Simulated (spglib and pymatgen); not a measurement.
A powder of NdAlCu is hexagonal.

Simulated powder pattern, Cu Kα, λ = 1.54184 Å (kinematic, ideal powder, no thermal factors, no anomalous dispersion; the 18 strongest lines at most, above 1 %, up to 2θ = 90°):

| 2θ (°) | I/Imax (%) |
|---|---|
| 14.17 | 11 |
| 21.81 | 22 |
| 24.66 | 31 |
| 28.55 | 32 |
| 33.16 | 91 |
| 36.22 | 100 |
| 38.08 | 31 |
| 43.42 | 17 |
| 44.31 | 18 |
| 44.47 | 23 |
| 52.79 | 22 |
| 53.70 | 11 |
| 57.78 | 33 |
| 59.95 | 16 |
| 63.90 | 10 |
| 69.47 | 18 |
| 71.44 | 18 |
| 76.46 | 11 |

Problem. Assign Miller indices and find the cell.

Solution. Centring P, a = b = 7.219 Å, c = 4.075 Å, α = β = 90.00°, γ = 120.00°. Lines: 14.17° (1 0 -1 0), 21.81° (0001), 24.66° (1 1 -2 0), 28.55° (2 0 -2 0), 33.16° (1 1 -2 1), 36.22° (2 0 -2 1), 38.08° (2 1 -3 0), 43.42° (3 0 -3 0), 44.31° (2 1 -3 1), 44.47° (0002), 52.79° (3 1 -4 0), 53.70° (2 0 -2 2), 57.78° (3 1 -4 1), 59.95° (2 1 -3 2), 63.90° (3 0 -3 2), 69.47° (3 2 -5 1), 71.44° (3 1 -4 2), 76.46° (2 0 -2 3). The structure behind the pattern has space group P-62m (No. 189); the lines alone need not fix it.

Structure: Materials Project mp-1080560, relaxed with DFT. Analysis: spglib and pymatgen, 0.01 Å.
